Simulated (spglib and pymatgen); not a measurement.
Simulated powder pattern, Cu Kα, λ = 1.54184 Å (kinematic, ideal powder, no thermal factors, no anomalous dispersion; the 14 strongest lines at most, above 1 %, up to 2θ = 90°):

```tsv
2θ (°)	I/Imax (%)
28.01	49
34.44	100
39.36	28
41.15	98
41.69	68
48.53	13
52.63	11
55.40	18
58.27	16
66.88	28
67.04	29
74.18	24
80.97	11
84.62	11
```

**Question.** To which candidate does the pattern belong?
(A) Nb5B6, Cmmm (No. 65), a = 3.1667 Å, b = 22.8910 Å, c = 3.3169 Å, α = β = γ = 90.00°
(B) NbSi2, P6₂22 (No. 180), a = b = 4.8062 Å, c = 6.5864 Å, α = β = 90.00°, γ = 120.00°
(C) NbB, Cmcm (No. 63), a = 3.3124 Å, b = 8.7811 Å, c = 3.1754 Å, α = β = γ = 90.00°
(D) Nb2O5, C2/m (No. 12), a = 13.0075 Å, b = 3.8588 Å, c = 4.0186 Å, α = γ = 90.00°, β = 90.84°

**Answer.** A, Nb5B6, Cmmm (No. 65), a = 3.1667 Å, b = 22.8910 Å, c = 3.3169 Å, α = β = γ = 90.00°

Other candidates: NbSi2, DFT-relaxed, Materials Project mp-2478; Nb2O5, DFT-relaxed, Materials Project mp-1595; NbB, DFT-relaxed, Materials Project mp-2580.

The structure is the DFT-relaxed one (GGA, GGA+U or r2SCAN) of Materials Project entry mp-1102394. (spglib and pymatgen; tolerance 0.01 Å.)
